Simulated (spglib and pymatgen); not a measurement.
Space group P-1 (No. 2); a = 5.084 Å, b = 5.093 Å, c = 5.517 Å, α = 63.59°, β = 89.66°, γ = 62.03°

| atom | site | symmetry | x | y | z |
|---|---|---|---|---|---|
| Cu | 1a | -1 | 0.0000 | 0.0000 | 0.0000 |
| Pb | 1f | -1 | 0.5000 | 0.0000 | 0.5000 |
| F | 2i | 1 | 0.0971 | 0.1331 | 0.2450 |
| F | 2i | 1 | 0.2382 | 0.1485 | 0.7659 |
| F | 2i | 1 | 0.3994 | 0.4935 | 0.2544 |

**Question.** List the spots of the zero-order Laue zone for the beam along [001].

**Answer.** one of each Friedel pair, out to 0.69 1/Å (kinematic intensities, thin crystal, no double diffraction; above 0.5 % of the strongest):

```tsv
hkl	g (1/Å)	d (Å)	I (%)
100	0.230	4.340	14
110	0.240	4.174	12
010	0.257	3.894	100
210	0.394	2.540	22
1 -1 0	0.425	2.353	4.3
120	0.440	2.273	48
200	0.461	2.170	37
220	0.479	2.087	30
020	0.514	1.947	50
310	0.599	1.669	8.4
320	0.610	1.640	1.8
2 -1 0	0.634	1.578	28
230	0.660	1.514	22
1 -2 0	0.663	1.507	1.2
130	0.679	1.472	7.1
300	0.691	1.447	3.8
```

Coordinates from mp-1213055 of the Materials Project (computed, not measured). (spglib and pymatgen; tolerance 0.01 Å.)
